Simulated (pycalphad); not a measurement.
Computed with pycalphad from the COST 507 light-alloy database (1999), at 1 atm. The database dates from 1999; later assessments differ in places, in temperatures and in the compounds included. Diffusion is slow at the low end, where real alloys seldom reach equilibrium.

Molar enthalpy of Al-70.9Ce (at.%) in equilibrium (SER reference):

| T (°C) | H (kJ/mol) | phases |
|---|---|---|
| 1477 | 29.79 | liquid |
| 1402 | 27.00 | liquid |
| 1327 | 24.20 | liquid |
| 1252 | 21.39 | liquid |
| 1177 | 18.57 | liquid |
| 1102 | 15.73 | liquid |
| 1027 | 12.88 | liquid |
| 952 | 10.01 | liquid |
| 877 | 7.11 | liquid |
| 802 | 4.19 | liquid |
| 727 | 1.24 | liquid |
| 702 | 0.24 | liquid |
| 677 | -0.76 | liquid |
| 652 | -8.57 | AL_CEND3H + AL_CEND |
| 627 | -9.45 | AL_CEND3H + AL_CEND |
| 577 | -11.19 | AL_CEND3H + AL_CEND |
| 502 | -13.70 | AL_CEND3H + AL_CEND |
| 427 | -16.13 | AL_CEND3H + AL_CEND |
| 352 | -18.47 | AL_CEND3H + AL_CEND |
| 277 | -20.73 | AL_CEND3H + AL_CEND |

Cooling from 677 °C to 652 °C, across the freezing range, releases 7.8 kJ/mol, or 72.9 J/g. The slope is 40 J/(mol K) in the liquid and 35 J/(mol K) just below the solidus, where it includes any heat of precipitation. Liquidus 669 °C, solidus 668 °C. Changes were sought between steps of 25 K, so a narrower field can be missed.

Database names, with the compositions (at.%) that they take in these runs: AL_CEND3H: Ce 75 Al 25; AL_CEND: Al 50 Ce 50.
